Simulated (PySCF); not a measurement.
Gas-phase reaction: Na2 ⇌ 2 Na

Method: PySCF energies (xtb for GFN2) plus ideal-gas RRHO corrections (1 bar). 'Table' is the NASA 1993 thermochemical table (part measured, part estimated). After a fit of one offset per element over all species, the range-separated, M06-2X, PBE0/def2-QZVP and CCSD(T)/def2-TZVPP enthalpies, where run, lie to one side of the table for Na2 (-22 kJ/mol): a fault of the table's entry, another state or a shared error of the levels is possible; this was not checked at source. † marks an energy on the PBE0/def2-TZVP geometry and frequencies; other levels use their own. CCSD(T) freezes the core. Open shells (unrestricted): Na (multiplicity 2); the rest are closed-shell singlets. GFN2 has no spin-polarisation term. For Na the outer core is correlated in a valence basis, which is rough. CCSD(T) isn't extrapolated to the basis-set limit; its ΔH°(298 K) is 67.1 kJ in def2-SVP and 72.0 kJ in def2-TZVPP. The harmonic model lacks anharmonicity and excited electronic states, which grow with temperature; levels with a mode under 35 cm⁻¹ are left out. The table's entry may be an old estimate for Na2 (not checked at source).

ΔH° and ΔS° at 298 K: table 73 kJ, 77 J/K; CCSD(T)/def2-SVP† 67 kJ, 78 J/K; GFN2-xTB 215 kJ, 84 J/K; HF/def2-TZVP† -1 kJ, 78 J/K.

Task: With the heat capacities included, give log10 K at 500, 600, 1000, 1200, 1800 K for each.

Result: 
```tsv
T (K)	table	CCSD(T)/def2-SVP†	GFN2-xTB	HF/def2-TZVP†
500	-3.5	-2.9	-18.0	4.2
600	-2.2	-1.7	-14.3	4.2
1000	0.3	0.7	-6.7	4.2
1200	1.0	1.3	-4.8	4.2
1800	2.1	2.3	-1.6	4.3
```
Ten kJ in ΔG° is worth 1.04 decades in K at 500 K and 0.29 at 1800 K. Holding ΔH° and ΔS° at their 298 K values would give 1.9 (table), 2.1 (CCSD(T)/def2-SVP†), -1.9 (GFN2-xTB) at 1800 K.
